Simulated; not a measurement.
Some atoms of an NVE trajectory of AlN (wurtzite), cell Al64N64, with the crystal as the starting point, held near 5 GPa [in the run: it stayed crystalline; mean temperature 284 K (target 300 K); density 3.26 g/cm³]; time step 1.0 fs, velocity Verlet. The numbers are results of PBE (plane waves, PAW), not measurements. On the run's last frame a denser k-mesh moved the forces by 0.007 eV/Å rms, the static pressure by 0.07 GPa and the free energy by -4 meV/atom, which is about how far such values are converged.

```csv
atom,mass (u),x y z (Å),v (Å/fs),F (eV/Å)
N27,14.007,0.03351 6.98849 6.68161,-0.004093 0.003755 -0.000476,-0.2451 0.6395 -0.7473
N31,14.007,1.63184 9.75253 6.65954,0.002442 -0.000331 0.000438,0.3196 -0.9806 0.3064
N52,14.007,4.74829 6.15642 4.04200,-0.003068 0.005704 0.007686,-0.5020 -0.6145 -0.4101
Al53,26.982,4.67402 9.79434 -0.21839,-0.005198 0.001922 -0.000026,1.2445 0.3736 -0.6631
Al82,26.982,7.89011 6.17995 2.18952,-0.001917 -0.001156 -0.001865,-0.3033 -0.3325 0.1670
Al97,26.982,9.40664 1.63379 -0.18981,0.000344 -0.002199 0.004058,1.2138 0.6522 -0.8910
N104,14.007,9.40182 3.50146 4.10904,0.000203 -0.000455 0.002771,-0.8128 -0.5309 1.1465
Al118,26.982,9.45888 8.87025 2.20189,-0.002228 0.003410 -0.006066,0.4395 -0.5773 -0.0614
```

Problem. Give their positions one step later.

Solution. x' = x + vΔt + FΔt²/(2m), with 1 eV/(Å·u) = 0.0096485 Å/fs².
| atom | x' y' z' (Å) |
|---|---|
| N27 | 0.02933 6.99247 6.68088 |
| N31 | 1.63439 9.75186 6.66008 |
| N52 | 4.74505 6.16191 4.04955 |
| Al53 | 4.66905 9.79633 -0.21853 |
| Al82 | 7.88813 6.17874 2.18768 |
| Al97 | 9.40720 1.63171 -0.18591 |
| N104 | 9.40174 3.50082 4.11221 |
| Al118 | 9.45673 8.87356 2.19582 |
